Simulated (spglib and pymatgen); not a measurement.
```
CELL_PARAMETERS angstrom
      5.79683     0.00000     0.00000
      0.00000     7.89339     0.00000
      0.00000     0.00000    13.83846
ATOMIC_POSITIONS crystal
  Ca 0.14080 0.60614 0.09910
  Ca 0.85920 0.39386 0.90090
  Ca 0.85920 0.39386 0.59910
  Ca 0.14080 0.60614 0.40090
  Ca 0.14080 0.89386 0.90090
  Ca 0.85920 0.10614 0.09910
  Ca 0.85920 0.10614 0.40090
  Ca 0.14080 0.89386 0.59910
  Ca 0.36413 0.25603 0.25000
  Ca 0.63587 0.74397 0.75000
  Ca 0.36413 0.24397 0.75000
  Ca 0.63587 0.75603 0.25000
  Ga 0.37229 0.25000 0.00000
  Ga 0.62771 0.75000 0.00000
  Ga 0.62771 0.75000 0.50000
  Ga 0.37229 0.25000 0.50000
  Ga 0.85023 0.40620 0.25000
  Ga 0.14977 0.59380 0.75000
  Ga 0.85023 0.09380 0.75000
  Ga 0.14977 0.90620 0.25000
  Pd 0.63274 0.46775 0.09174
  Pd 0.36726 0.53225 0.90826
  Pd 0.36726 0.53225 0.59174
  Pd 0.63274 0.46775 0.40826
  Pd 0.63274 0.03225 0.90826
  Pd 0.36726 0.96775 0.09174
  Pd 0.36726 0.96775 0.40826
  Pd 0.63274 0.03225 0.59174
```

### Question
Give it as an XYZ file.

### Answer

```xyz
28
Lattice="5.7968 0.0000 0.0000 0.0000 7.8934 0.0000 0.0000 0.0000 13.8385" Properties=species:S:1:pos:R:3 pbc="T T T"
Ca     0.8162     4.7845     1.3714
Ca     4.9806     3.1089    12.4671
Ca     4.9806     3.1089     8.2906
Ca     0.8162     4.7845     5.5478
Ca     0.8162     7.0556    12.4671
Ca     4.9806     0.8378     1.3714
Ca     4.9806     0.8378     5.5478
Ca     0.8162     7.0556     8.2906
Ca     2.1108     2.0209     3.4596
Ca     3.6860     5.8724    10.3788
Ca     2.1108     1.9258    10.3788
Ca     3.6860     5.9676     3.4596
Ga     2.1581     1.9733     0.0000
Ga     3.6387     5.9200     0.0000
Ga     3.6387     5.9200     6.9192
Ga     2.1581     1.9733     6.9192
Ga     4.9286     3.2063     3.4596
Ga     0.8682     4.6871    10.3788
Ga     4.9286     0.7404    10.3788
Ga     0.8682     7.1530     3.4596
Pd     3.6679     3.6921     1.2695
Pd     2.1289     4.2013    12.5689
Pd     2.1289     4.2013     8.1888
Pd     3.6679     3.6921     5.6497
Pd     3.6679     0.2546    12.5689
Pd     2.1289     7.6388     1.2695
Pd     2.1289     7.6388     5.6497
Pd     3.6679     0.2546     8.1888
```

Structure: Materials Project mp-31480, relaxed with DFT. Worked out with spglib and pymatgen to 0.01 Å.
